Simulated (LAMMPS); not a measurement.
Size series of Ni (fcc), shape decahedron, heated in steps.

Computed with classical MD, pair style eam, the elements' _smf7.eam files (smf7), run in LAMMPS.

```
atoms  energy above bulk (eV/atom)
-----  ---------------------------
100                          0.627
383                          0.389
695                          0.314
1493                         0.243
```

**Question.** Fit a straight line, y = a + b x^(-1/3), to these rows (x is the first column, y the second) and predict the run at x = 247.

**Answer.** Least squares gives a = -0.024122 and b = 3.016. At x = 247 the fit predicts 0.457 eV/atom. The run itself gave 0.446 eV/atom, so the fit is 2.4 % high.
